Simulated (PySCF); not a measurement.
C2H5BFNO, SMILES NB1OC[C@@H]1F.

Coordinates come from a B3LYP-D3(BJ)/def2-SVP optimisation. The structure was generated by enumeration; whether it is a known compound was not checked. One conformer was computed; it need not be the lowest.

All values below come from TDA-M06-2X/def2-SVPD run with PySCF.

Vertical excitations. The molecule is in vacuum.

Computed lowest excited states:
| state | energy (eV) | λ (nm) | f | main pairs |
|---|---|---|---|---|
| S1 | 7.10 | 175 | 0.018 | HOMO→LUMO 79 % |
| S2 | 7.21 | 172 | 0.019 | HOMO−1→LUMO+1 47 %, HOMO→LUMO+1 13 %, HOMO−1→LUMO 11 %, HOMO−1→LUMO+3 8 % |
| S3 | 7.78 | 159 | 0.013 | HOMO−1→LUMO 66 %, HOMO→LUMO+1 11 % |
| S4 | 7.93 | 156 | 0.095 | HOMO→LUMO+1 42 %, HOMO−1→LUMO+1 13 %, HOMO−1→LUMO 10 %, HOMO−2→LUMO+1 10 % |
| S5 | 8.14 | 152 | 0.024 | HOMO−2→LUMO+1 56 %, HOMO→LUMO+1 11 %, HOMO−2→LUMO+3 10 % |
| S6 | 8.25 | 150 | 0.001 | HOMO→LUMO+2 60 %, HOMO→LUMO+4 13 %, HOMO−3→LUMO 10 % |
| S7 | 8.65 | 143 | 0.014 | HOMO→LUMO+3 40 %, HOMO−2→LUMO 14 %, HOMO→LUMO+4 9 %, HOMO→LUMO+1 7 % |
| S8 | 8.68 | 143 | 0.028 | HOMO−2→LUMO 39 %, HOMO−1→LUMO+2 11 %, HOMO−1→LUMO+3 10 %, HOMO−1→LUMO+1 7 % |
| S9 | 8.72 | 142 | 0.001 | HOMO→LUMO+5 42 %, HOMO→LUMO+6 13 %, HOMO−2→LUMO 13 % |
| S10 | 8.75 | 142 | 0.065 | HOMO−1→LUMO+2 58 %, HOMO−2→LUMO 13 % |
| T1 | 6.53 | 190 | 0 | HOMO→LUMO+1 43 %, HOMO−1→LUMO+1 17 %, HOMO→LUMO+3 15 % |
| T2 | 6.69 | 185 | 0 | HOMO−1→LUMO+1 45 %, HOMO−1→LUMO+3 13 %, HOMO→LUMO+1 12 %, HOMO→LUMO+3 7 % |
| T3 | 6.97 | 178 | 0 | HOMO→LUMO 78 % |
| T4 | 7.69 | 161 | 0 | HOMO−1→LUMO 74 % |
Triplets are in the Tamm–Dancoff approximation.
